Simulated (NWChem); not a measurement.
System meant: CH2BrF; SMILES FCBr

NWChem input:

```
start job
memory heap 200 mb stack 900 mb global 1100 mb
geometry units angstroms noautoz
  F      0.414631     1.966928     0.000000
  C     -0.614916     1.085828     0.000000
  Br     0.062993    -0.768383     0.000000
  H     -1.208518     1.196741     0.907552
  H     -1.208518     1.196741    -0.907552
end
basis spherical
  * library def2-svp
end
dft
  xc xpbe96 cpbe96
  iterations 4
  mulliken
end
task dft energy
```

End of the output:

```
    Atom       Charge   Shell Charges
 -----------   ------   -------------------------------------------------------
    1 F    9     9.08   1.98  1.02  0.74  3.22  2.11  0.01
    2 C    6     5.97   1.96  0.63  0.34  1.75  1.12  0.16
    3 Br  35    34.99   2.00  2.00  1.96  1.15  0.73  5.99  5.81  2.46  2.83  7.83  2.04  0.18
    4 H    1     0.98   0.65  0.26  0.07
    5 H    1     0.98   0.65  0.26  0.07

 center of mass
 --------------
 x =   0.05898585 y =  -0.13313546 z =   0.00000000

 moments of inertia (a.u.)
 ------------------
         495.423408084525          -0.000000000000           0.000000000000
          -0.000000000000          45.113302957380           0.000000000000
           0.000000000000           0.000000000000         528.679410538572

     Multipole analysis of the density
     ---------------------------------

     L   x y z        total         alpha         beta         nuclear
     -   - - -        -----         -----         ----         -------
     0   0 0 0     -0.000000    -26.000000    -26.000000     52.000000

     1   1 0 0     -0.633361     -0.316681     -0.316681      0.000000
     1   0 1 0      0.227910      0.113955      0.113955     -0.000000
     1   0 0 1      0.000000      0.000000      0.000000      0.000000

     2   2 0 0    -21.055767    -22.842964    -22.842964     24.630160
     2   1 1 0     -2.093633      1.966023      1.966023     -6.025679
     2   1 0 1      0.000000      0.000000      0.000000      0.000000
     2   0 2 0    -22.163074   -127.853331   -127.853331    233.543588
     2   0 1 1     -0.000000     -0.000000     -0.000000      0.000000
     2   0 0 2    -21.510707    -13.696663    -13.696663      5.882619

 ------------------------------------------------------------------------
 dft energy failed                                                                                  0
 ------------------------------------------------------------------------
 ------------------------------------------------------------------------
  current input line :
    18: task dft energy
 ------------------------------------------------------------------------
 ------------------------------------------------------------------------
 This type of error is most commonly associated with calculations not reaching convergence criteria
 ------------------------------------------------------------------------
 For more information see the NWChem manual at https://nwchemgit.github.io

0:dft energy failed:Received an Error in Communication
```

Task: Can this run be used? If not, why, and what is the fix?

Result: Convergence was not reached. Cause: the SCF was allowed too few iterations. This input runs:
```
start job
memory heap 200 mb stack 900 mb global 1100 mb
geometry units angstroms noautoz
  F      0.414631     1.966928     0.000000
  C     -0.614916     1.085828     0.000000
  Br     0.062993    -0.768383     0.000000
  H     -1.208518     1.196741     0.907552
  H     -1.208518     1.196741    -0.907552
end
basis spherical
  F library def2-svp
  C library def2-svp
  Br library def2-svp
  H library def2-svp
end
dft
  xc xpbe96 cpbe96
  iterations 150
  mulliken
end
task dft energy
```
It converges to -2712.34011 Ha (PBE/def2-SVP).
